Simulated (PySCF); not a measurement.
Gas-phase reaction: SnH3Cl + 4 SnCl3 + 2 HCl → 5 SnHCl3

Method: PySCF energies plus ideal-gas RRHO corrections (1 bar). † marks an energy on the PBE0/def2-TZVP geometry and frequencies. Open shells (unrestricted): SnCl3 (multiplicity 2); the rest are closed-shell singlets. Sn: scalar-relativistic def2 core potential, no spin-orbit coupling. SnH3Cl, SnCl3, SnHCl3: computed as isolated molecules; such fragments, hydroxides, amides, oligomers or adducts are transient or little studied in the gas. The harmonic model lacks anharmonicity and excited electronic states, which grow with temperature; levels with a mode under 35 cm⁻¹ are left out. Soft modes under 120 cm⁻¹ make the harmonic entropy rough for SnCl3, SnHCl3.

ΔH° and ΔS° at 298 K: BLYP/def2-TZVP† -287 kJ, -327 J/K; HF/def2-TZVP† -369 kJ, -327 J/K; PBE0/def2-QZVP† -397 kJ, -327 J/K.

Task: With the heat capacities included, give log10 K (1 bar) at 500, 800, 1000, 1200, 1600 K from BLYP/def2-TZVP†, HF/def2-TZVP†, PBE0/def2-QZVP†.

Result: 
```tsv
T (K)	BLYP/def2-TZVP†	HF/def2-TZVP†	PBE0/def2-QZVP†
500	13.0	21.5	24.4
800	1.9	7.3	9.1
1000	-1.7	2.6	4.0
1200	-4.1	-0.5	0.7
1600	-6.9	-4.2	-3.3
```
